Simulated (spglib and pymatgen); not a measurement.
Cs(BH)$_{3}$ in Fm-3m

Space group Fm-3m (No. 225); a = b = c = 9.7296 Å, α = β = γ = 90.00°

```csv
atom,site,symmetry,x,y,z
Cs,8c,-43m,0.2500,0.2500,0.2500
B,24e,4m.m,0.0000,0.0000,0.1257
H,24e,4m.m,0.0000,0.0000,0.2501
```

Question: What layers does a cut along (211) meet, and what is the surface unit cell?

Answer: Surface mesh 6.880 Å × 16.852 Å, angle 90.0°, area 115.94 Å². The stacking repeats (up to a lateral shift) every 1.986 Å. Layers (atoms within 0.1 Å grouped), per mesh:

```tsv
layer	height (Å)	atoms	gap to next (Å)
1	0.00	H2 Cs2	0.50
2	0.50	B2	0.49
3	0.99	B2 H4	0.49
4	1.49	B2	0.50
```

The structure is the DFT-relaxed one (GGA, GGA+U or r2SCAN) of Materials Project entry mp-23951. Worked out with spglib and pymatgen to 0.01 Å.
